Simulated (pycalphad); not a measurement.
Computed with pycalphad from the COST 507 light-alloy database (1999), at 1 atm. The database dates from 1999; later assessments differ in places, in temperatures and in the compounds included. Phase fractions are per mole of atoms.

### Question
Give the equilibrium state of Cr-79.9Mn (at.%) at 627 °C.

### Answer
```
T = 900.00 K, P = 101325 Pa, N = 1 mol of atoms
G = -43412 J/mol, H = 13876 J/mol, S = 63.65 J/(mol K)  (SER reference)
chemical potentials (J/mol): Cr -51620, Mn -41348
phase             fraction      x(Cr)      x(Mn)
SIGMA               0.9483     0.2073     0.7927
CBCC_A12            0.0517     0.0849     0.9151
```

### Question
Give the equilibrium state of Cr-79.9Mn (at.%) at 1302 °C.

### Answer
HIGH_SIGMA, fraction 0.744, with 78.0 Mn at.%; liquid, fraction 0.256, with 85.3 Mn at.%.

Database names, with the compositions (at.%) that they take in these runs: HIGH_SIGMA: Mn 78-80 Cr 20-22; SIGMA: Mn 76-80 Cr 20-24. CBCC_A12 is α-Mn.
